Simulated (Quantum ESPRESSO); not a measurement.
# Mn3FeSi4 (B20 Mn3Fe1Si4): parallel and opposed starts, part 2 of 2

Does Mn3FeSi4 (B20 Mn3Fe1Si4) prefer parallel or opposed moments, or none?

Quantum ESPRESSO 7.5; PBE; plane waves with GBRV 1.5 PBE potentials, no spin-orbit coupling.

So far, absolute magnetization (μB): step 2 (start 1: ferro ++++) 3.59.

## (3) Start 2: antiferro +−+−

pw.in reads:

```
&CONTROL
  calculation = 'scf'
  prefix = 'pwscf'
  outdir = './tmp'
  pseudo_dir = './pseudo'
  disk_io = 'nowf'
/
&SYSTEM
  ibrav = 0
  celldm(1) = 8
  nat = 8
  ntyp = 4
  ecutwfc = 40
  ecutrho = 280
  nbnd = 51
  occupations = 'smearing'
  smearing = 'fd'
  degauss = 0.00367493
  nspin = 2
  starting_magnetization(1) = 0.0938
  starting_magnetization(2) = -0.1333
  starting_magnetization(3) = 0.1333
  starting_magnetization(4) = 0
/
&ELECTRONS
  conv_thr = 1.6d-08
  electron_maxstep = 150
  mixing_beta = 0.3
/
ATOMIC_SPECIES
Fe     55.8450 fe_pbe_v1.5.uspp.F.UPF
Mn1    54.9380 mn_pbe_v1.5.uspp.F.UPF
Mn2    54.9380 mn_pbe_v1.5.uspp.F.UPF
Si     28.0850 si_pbe_v1.uspp.F.UPF
CELL_PARAMETERS alat
   1.0729510611977    0.0000000000000    0.0000000000000
   0.0000000000000    1.0729510611977    0.0000000000000
   0.0000000000000    0.0000000000000    1.0729510611977
ATOMIC_POSITIONS crystal
Fe      0.1368750000    0.1368750000    0.1368750000
Mn1     0.3631250000    0.8631250000    0.6368750000
Mn2     0.8631250000    0.6368750000    0.3631250000
Mn1     0.6368750000    0.3631250000    0.8631250000
Si      0.8444000000    0.8444000000    0.8444000000
Si      0.6556000000    0.1556000000    0.3444000000
Si      0.1556000000    0.3444000000    0.6556000000
Si      0.3444000000    0.6556000000    0.1556000000
K_POINTS automatic
10 10 10 0 0 0
```

Run with:

```console
$ OMP_NUM_THREADS=1 mpirun -n 4 pw.x -nk 4 -in pw.in > pw.out
```

What it wrote:

```text
[banner, memory and clock lines left out]
Program PWSCF v.7.5 starts

     bravais-lattice index     =            0
     lattice parameter (alat)  =       8.0000  a.u.
     unit-cell volume          =     632.4260 (a.u.)^3
     number of atoms/cell      =            8
     number of atomic types    =            4
     number of electrons       =        77.00
     number of Kohn-Sham states=           51
     kinetic-energy cutoff     =      40.0000  Ry
     charge density cutoff     =     280.0000  Ry
     scf convergence threshold =      1.6E-08
     mixing beta               =       0.3000
     number of iterations used =            8  plain     mixing
     Exchange-correlation= SLA  PW   PBE  PBE
                           (   1   4   3   4   0   0   0)

     celldm(1)=   8.000000  celldm(2)=   0.000000  celldm(3)=   0.000000
     celldm(4)=   0.000000  celldm(5)=   0.000000  celldm(6)=   0.000000

     crystal axes: (cart. coord. in units of alat)
               a(1) = (   1.072951   0.000000   0.000000 )
               a(2) = (   0.000000   1.072951   0.000000 )
               a(3) = (   0.000000   0.000000   1.072951 )

     reciprocal axes: (cart. coord. in units 2 pi/alat)
               b(1) = (  0.932009  0.000000  0.000000 )
               b(2) = (  0.000000  0.932009  0.000000 )
               b(3) = (  0.000000  0.000000  0.932009 )

     PseudoPot. # 1 for Fe read from file:
     fe_pbe_v1.5.uspp.F.UPF
     Pseudo is Ultrasoft + core correction, Zval = 16.0

     PseudoPot. # 2 for Mn read from file:
     mn_pbe_v1.5.uspp.F.UPF
     Pseudo is Ultrasoft + core correction, Zval = 15.0

     PseudoPot. # 3 for Mn read from file:
     mn_pbe_v1.5.uspp.F.UPF
     Pseudo is Ultrasoft + core correction, Zval = 15.0

     PseudoPot. # 4 for Si read from file:
     si_pbe_v1.uspp.F.UPF
     Pseudo is Ultrasoft + core correction, Zval =  4.0

     atomic species   valence    mass     pseudopotential
     Fe               16.00    55.84500     Fe( 1.00)
     Mn1              15.00    54.93800     Mn( 1.00)
     Mn2              15.00    54.93800     Mn( 1.00)
     Si                4.00    28.08500     Si( 1.00)

     Starting magnetic structure
     atomic species   magnetization
     Fe              0.094
     Mn1            -0.133
     Mn2             0.133
     Si              0.000

     No symmetry found

   Cartesian axes

     site n.     atom                  positions (alat units)
         1        Fe     tau(   1) = (   0.1468602   0.1468602   0.1468602  )
         2        Mn1    tau(   2) = (   0.3896154   0.9260909   0.6833357  )
         3        Mn2    tau(   3) = (   0.9260909   0.6833357   0.3896154  )
         4        Mn1    tau(   4) = (   0.6833357   0.3896154   0.9260909  )
         5        Si     tau(   5) = (   0.9059999   0.9059999   0.9059999  )
         6        Si     tau(   6) = (   0.7034267   0.1669512   0.3695243  )
         7        Si     tau(   7) = (   0.1669512   0.3695243   0.7034267  )
         8        Si     tau(   8) = (   0.3695243   0.7034267   0.1669512  )

     number of k points=   504  Fermi-Dirac smearing, width (Ry)=  0.0037

     Number of k-points >= 100: set verbosity='high' to print them.

     Dense  grid:    50061 G-vectors     FFT dimensions: (  45,  45,  45)

     Smooth grid:    21631 G-vectors     FFT dimensions: (  36,  36,  36)

     Check: negative core charge=   -0.000038
     Generating pointlists ...
     new r_m :   0.2242 (alat units)  1.7937 (a.u.) for type    1
     new r_m :   0.2242 (alat units)  1.7937 (a.u.) for type    2
     new r_m :   0.2242 (alat units)  1.7937 (a.u.) for type    3
     new r_m :   0.2242 (alat units)  1.7937 (a.u.) for type    4

     Initial potential from superposition of free atoms

     starting charge      74.4971, renormalised to      77.0000
     Starting wfcs are   68 randomized atomic wfcs

     Self-consistent Calculation

     iteration #  1     ecut=    40.00 Ry     beta= 0.30
     Davidson diagonalization with overlap
     ethr =  1.00E-02,  avg # of iterations =  3.6

     total energy              =    -915.07323584 Ry
     estimated scf accuracy    <      20.55828421 Ry

     total magnetization       =    -0.34 Bohr mag/cell
     absolute magnetization    =     2.66 Bohr mag/cell

     iteration #  2     ecut=    40.00 Ry     beta= 0.30
     Davidson diagonalization with overlap
     ethr =  1.00E-02,  avg # of iterations =  3.6

     total energy              =    -918.87035416 Ry
     estimated scf accuracy    <      81.34953808 Ry

     total magnetization       =    -0.11 Bohr mag/cell
     absolute magnetization    =     0.68 Bohr mag/cell

     [... further iterations left out ...]

     iteration # 74     ecut=    40.00 Ry     beta= 0.30
     Davidson diagonalization with overlap
     ethr =  2.56E-11,  avg # of iterations =  5.5

     total energy              =    -922.61633628 Ry
     estimated scf accuracy    <       0.00000002 Ry

     total magnetization       =     0.17 Bohr mag/cell
     absolute magnetization    =     1.89 Bohr mag/cell

     iteration # 75     ecut=    40.00 Ry     beta= 0.30
     Davidson diagonalization with overlap
     ethr =  2.56E-11,  avg # of iterations =  4.6

     Magnetic moment per site  (integrated on atomic sphere of radius R)
     atom   1 (R=0.224)  charge= 14.1303  magn=  0.5110
     atom   2 (R=0.224)  charge= 12.9946  magn= -0.3569
     atom   3 (R=0.224)  charge= 12.9928  magn=  0.4203
     atom   4 (R=0.224)  charge= 12.9946  magn= -0.3786
     atom   5 (R=0.224)  charge=  1.7449  magn= -0.0009
     atom   6 (R=0.224)  charge=  1.7412  magn= -0.0026
     atom   7 (R=0.224)  charge=  1.7411  magn= -0.0004
     atom   8 (R=0.224)  charge=  1.7411  magn= -0.0023

     End of self-consistent calculation

     Number of k-points >= 100: set verbosity='high' to print the bands.

     the Fermi energy is    15.5411 ev

!    total energy              =    -922.61633653 Ry
     estimated scf accuracy    <       0.00000001 Ry
     smearing contrib. (-TS)   =      -0.00524286 Ry
     internal energy E=F+TS    =    -922.61109367 Ry

     The total energy is F=E-TS. E is the sum of the following terms:
     one-electron contribution =    -500.50455800 Ry
     hartree contribution      =     292.36902330 Ry
     xc contribution           =    -126.65290626 Ry
     ewald contribution        =    -587.82265270 Ry

     total magnetization       =     0.17 Bohr mag/cell
     absolute magnetization    =     1.89 Bohr mag/cell

     convergence has been achieved in  75 iterations
```

The job ended after 33 min (4 MPI ranks of AMD EPYC 9B45 (Zen 5), shared host; peak memory 2.6 GiB; 2.2 h of CPU time).

Spin moment in the atom's sphere by atom:

```tsv
atom	spin moment in the atom's sphere (μB)
Fe1	0.511
Mn2	-0.357
Mn3	0.420
Mn4	-0.379
Si5	-0.001
Si6	-0.003
Si7	0.000
Si8	-0.002
```

Read from the output:

```yaml
smearing_term_ts: 0.07133 eV
magnetization: 0.17 μB
absolute_magnetization: 1.887 μB
final_state: ferrimagnetic
```

## (4) Start 3: no spin polarisation

pw.in reads:

```
&CONTROL
  calculation = 'scf'
  prefix = 'pwscf'
  outdir = './tmp'
  pseudo_dir = './pseudo'
  disk_io = 'nowf'
/
&SYSTEM
  ibrav = 0
  celldm(1) = 8
  nat = 8
  ntyp = 3
  ecutwfc = 40
  ecutrho = 280
  nbnd = 51
  occupations = 'smearing'
  smearing = 'fd'
  degauss = 0.00367493
/
&ELECTRONS
  conv_thr = 1.6d-08
  electron_maxstep = 150
  mixing_beta = 0.3
/
ATOMIC_SPECIES
Fe     55.8450 fe_pbe_v1.5.uspp.F.UPF
Mn     54.9380 mn_pbe_v1.5.uspp.F.UPF
Si     28.0850 si_pbe_v1.uspp.F.UPF
CELL_PARAMETERS alat
   1.0729510611977    0.0000000000000    0.0000000000000
   0.0000000000000    1.0729510611977    0.0000000000000
   0.0000000000000    0.0000000000000    1.0729510611977
ATOMIC_POSITIONS crystal
Fe      0.1368750000    0.1368750000    0.1368750000
Mn      0.3631250000    0.8631250000    0.6368750000
Mn      0.8631250000    0.6368750000    0.3631250000
Mn      0.6368750000    0.3631250000    0.8631250000
Si      0.8444000000    0.8444000000    0.8444000000
Si      0.6556000000    0.1556000000    0.3444000000
Si      0.1556000000    0.3444000000    0.6556000000
Si      0.3444000000    0.6556000000    0.1556000000
K_POINTS automatic
10 10 10 0 0 0
```

What it wrote:

```text
     [... lines left out ...]
Program PWSCF v.7.5 starts
     [... lines left out ...]
     number of atoms/cell      =            8
     [... lines left out ...]
     number of electrons       =        77.00
     number of Kohn-Sham states=           51
     kinetic-energy cutoff     =      40.0000  Ry
     charge density cutoff     =     280.0000  Ry
     scf convergence threshold =      1.6E-08
     [... lines left out ...]
      3 Sym. Ops. (no inversion) found
     [... lines left out ...]
     number of k points=   172  Fermi-Dirac smearing, width (Ry)=  0.0037
     [... lines left out ...]
     iteration # 15     ecut=    40.00 Ry     beta= 0.30
     [... lines left out ...]
     the Fermi energy is    15.5237 ev
!    total energy              =    -922.61572890 Ry
     estimated scf accuracy    <       0.00000001 Ry
     smearing contrib. (-TS)   =      -0.00571156 Ry
     [... lines left out ...]
     convergence has been achieved in  15 iterations
```

The job ended after 68 s (4 MPI ranks; peak memory 0.76 GiB; 4.5 min of CPU time).

Numbers from this step:

```yaml
smearing_term_ts: 0.07771 eV
final_state: non-magnetic (no spin polarisation)
```

## (5) Energies of the orders

An order is kept where moments of 0.15 μB or more survive with the typed signs; meshes match where a doubled cell samples the same k points as the first cell.

Ferrimagnetic means that a moment over 0.15 μB on a transition or rare-earth metal, induced ones included, opposes the net moment. Orders:

```tsv
start	final state	typed order kept	energy over the lowest (meV a seeded atom)	largest site moment (μB)	net moment (μB a cell of the first run)	mesh matched	CPU time (s)
ferro ++++	ferromagnetic	yes	0	0.8796	3.002	yes	865.1
antiferro +-+-	ferrimagnetic	yes	31.84	0.511	0.1696	yes	7982
no spin polarisation	non-magnetic	-	33.9	0	0	yes	272.3
```

## (6) Outcome

```
lowest state found      : ferromagnetic (from ferro ++++)
largest site moment     : 0.880 μB
next state with moments : ferrimagnetic, 31.8 meV a seeded atom higher
state without moments   : 33.9 meV a seeded atom higher
```

Only these 3 starts were compared; other wavevectors, canted and longer-period orders were not.

[Logs and program files are shortened in this print: banners, set-up blocks, solver, clock and traceback lines can be left out without a mark of their own.]

[Logs are printed without paths, hosts, clocks, repeated set-up lines and the standing remarks that a program may print on its own settings, such as how far it seeks lower states.]

[Hosts, paths, dates, database ids (printed as entryN), source tags and the programs' standing remarks are cut or masked in the printed files.]

[Where a cell is said to come from a database of computed structures, the database is the Materials Project.]
